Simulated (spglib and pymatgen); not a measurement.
Space group Pbcn (No. 60); a = 7.2870 Å, b = 10.6718 Å, c = 5.9631 Å, α = 90.00°, β = 90.00°, γ = 90.00°

```csv
atom,site,symmetry,x,y,z
Mg,4c,.2.,0.0000,0.4416,0.2500
Te,8d,1,0.1343,0.1540,0.0085
O,4c,.2.,0.0000,0.0610,0.2500
O,8d,1,0.3509,0.0652,0.0508
O,8d,1,0.1897,0.2935,0.1873
```

Primitive lattice vectors (Å):
```
 7.2870   0.0000   0.0000
 0.0000  10.6718   0.0000
 0.0000   0.0000   5.9631
```

Q: Give the reciprocal lattice vectors (with 2π) and the volume of the Brillouin zone.

A: rows in 1/Å:
```
0.8622  0.0000  0.0000
0.0000  0.5888  0.0000
0.0000  0.0000  1.0537
```

Zone volume 0.5349 Å⁻³.

Q: Reduce the Γ-centred 6×4×6 Monkhorst–Pack mesh by symmetry and time reversal: how many points are left?

A: 48 of 144.

Coordinates from mp-5746 of the Materials Project (computed, not measured). By spglib and pymatgen, symprec 0.01 Å.
